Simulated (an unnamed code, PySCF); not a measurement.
Gas-phase reaction in SMILES: CC(=O)O -> O=[C]O + [CH3] (CH3) (the C-C bond at the site shown breaks; other sites are not compared here)
Each molecule is optimised on its own at B3LYP-D3(BJ)/def2-TZVP (unnamed code), one conformer each, not searched for the lowest.

Property: bond dissociation energy (enthalpy at 298 K, with B3LYP-D3(BJ) rigid-rotor harmonic-oscillator terms from PySCF), in kcal/mol. Cores are frozen in the correlated levels unless marked. Open shells are spin-unrestricted. No spin-orbit coupling. No relativistic terms. CBS(X,Y): correlation extrapolated as X^-3; Hartree-Fock from the larger set. The bracket is a focal-point correction in the basis named.

```json
[
 {"level": "PBE/def2-TZVPD", "program": "unnamed code", "bond dissociation energy (kcal/mol)": "91.9"},
 {"level": "PBE0/def2-SVP", "program": "unnamed code", "bond dissociation energy (kcal/mol)": "95.7"},
 {"level": "PBE0-D4/def2-TZVPD", "program": "unnamed code + dftd4", "bond dissociation energy (kcal/mol)": "93.8"},
 {"level": "BHLYP-D3(BJ)/def2-TZVPD", "program": "unnamed code + dftd3", "bond dissociation energy (kcal/mol)": "?"},
 {"level": "TPSSh-D4/def2-TZVPD", "program": "PySCF + dftd4", "bond dissociation energy (kcal/mol)": "?"},
 {"level": "wB97M-V/def2-TZVPD", "program": "unnamed code", "bond dissociation energy (kcal/mol)": "96.4"},
 {"level": "SCS-MP2/6-31G", "program": "unnamed code", "bond dissociation energy (kcal/mol)": "91.1"},
 {"level": "SCS-MP2/6-31G*", "program": "unnamed code", "bond dissociation energy (kcal/mol)": "95.7"},
 {"level": "CCSD/cc-pwCVTZ", "program": "unnamed code", "bond dissociation energy (kcal/mol)": "?"},
 {"level": "RI-MP2/CBS(aug-cc-pVTZ,aug-cc-pVQZ)+[CCSD(T)-MP2]/aug-cc-pVTZ", "program": "unnamed code", "bond dissociation energy (kcal/mol)": "?"}
]
```

Task: Complete the blanks.

Result: 
- BHLYP-D3(BJ)/def2-TZVPD, bond dissociation energy (kcal/mol): 90.7
- TPSSh-D4/def2-TZVPD, bond dissociation energy (kcal/mol): 88.9
- CCSD/cc-pwCVTZ, bond dissociation energy (kcal/mol): 92.0
- RI-MP2/CBS(aug-cc-pVTZ,aug-cc-pVQZ)+[CCSD(T)-MP2]/aug-cc-pVTZ, bond dissociation energy (kcal/mol): 95.9
